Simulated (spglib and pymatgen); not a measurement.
Space group Pnma (No. 62); a = 6.8698 Å, b = 4.1675 Å, c = 8.4777 Å, α = β = γ = 90.00°

| atom | site | symmetry | x | y | z |
|---|---|---|---|---|---|
| Lu | 4c | .m. | 0.0381 | 0.2500 | 0.1743 |
| In | 4c | .m. | 0.1421 | 0.2500 | 0.5590 |
| Rh | 4c | .m. | 0.2425 | 0.2500 | 0.8667 |

The cell is strained by -2 % along [001]; perpendicular directions and fractional coordinates are kept.

Task: Give the symmetry of the changed crystal and its independent sites.

Result: Orthorhombic, point group mmm (order 8, from 8), Pearson symbol oP12. Geometry alone; nothing is said of energy. Sites in one of the equivalent settings:

Space group Pnma (No. 62); a = 6.8698 Å, b = 4.1675 Å, c = 8.3082 Å, α = 90.00°, β = 90.00°, γ = 90.00°

| atom | site | symmetry | x | y | z |
|---|---|---|---|---|---|
| Lu | 4c | .m. | 0.0381 | 0.2500 | 0.1743 |
| In | 4c | .m. | 0.1421 | 0.2500 | 0.5590 |
| Rh | 4c | .m. | 0.2425 | 0.2500 | 0.8667 |

The structure is the DFT-relaxed one (GGA, GGA+U or r2SCAN) of Materials Project entry mp-11101. Worked out with spglib and pymatgen to 0.01 Å.
